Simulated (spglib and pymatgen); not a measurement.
```cif
data_P6V10
_chemical_formula_sum 'V10 P6'
_space_group_name_H-M_alt 'P63/mcm'
_space_group_IT_number 193
_space_group_name_Hall '-P 6c 2'
_cell_length_a 6.91726
_cell_length_b 6.91726
_cell_length_c 4.78631
_cell_angle_alpha 90.000
_cell_angle_beta 90.000
_cell_angle_gamma 120.000
loop_
_atom_site_label
_atom_site_type_symbol
_atom_site_symmetry_multiplicity
_atom_site_Wyckoff_symbol
_atom_site_fract_x
_atom_site_fract_y
_atom_site_fract_z
_atom_site_occupancy
V1 V 4 d 0.33333 0.66667 0.00000 1
V2 V 6 g 0.25470 0.25470 0.25000 1
P1 P 6 g 0.61385 0.61385 0.25000 1
```

Q: Which lines does a powder of this crystal give with Co Kα radiation (λ = 1.79026 Å)?

A: Simulated powder pattern, Co Kα, λ = 1.79026 Å (kinematic, ideal powder, no thermal factors, no anomalous dispersion; the 30 strongest lines at most, above 1 %, up to 2θ = 90°):

| 2θ (°) | I/Imax (%) | hkl |
|---|---|---|
| 17.19 | 11 | (1 0 -1 0) |
| 34.78 | 17 | (2 0 -2 0) |
| 37.24 | 8.1 | (1 1 -2 1) |
| 43.93 | 16 | (0002) |
| 46.57 | 39 | (2 1 -3 0) |
| 47.50 | 25 | (1 0 -1 2) |
| 51.87 | 100 | (2 1 -3 1) |
| 53.27 | 65 | (3 0 -3 0) |
| 54.11 | 94 | (1 1 -2 2) |
| 57.21 | 3.2 | (2 0 -2 2) |
| 65.20 | 1.5 | (3 1 -4 0) |
| 66.78 | 2.1 | (2 2 -4 1) |
| 69.54 | 8.2 | (3 1 -4 1) |
| 73.41 | 2.3 | (4 0 -4 0) |
| 79.38 | 22 | (2 2 -4 2) |
| 81.28 | 1.9 | (3 2 -5 0) |
| 81.97 | 5.9 | (3 1 -4 2) |
| 85.32 | 15 | (3 2 -5 1) |
| 86.43 | 8.0 | (4 1 -5 0) |
| 86.68 | 22 | (2 1 -3 3) |
| 89.67 | 16 | (4 0 -4 2) |

Structure: Materials Project mp-1188605, relaxed with DFT. (spglib and pymatgen; tolerance 0.01 Å.)
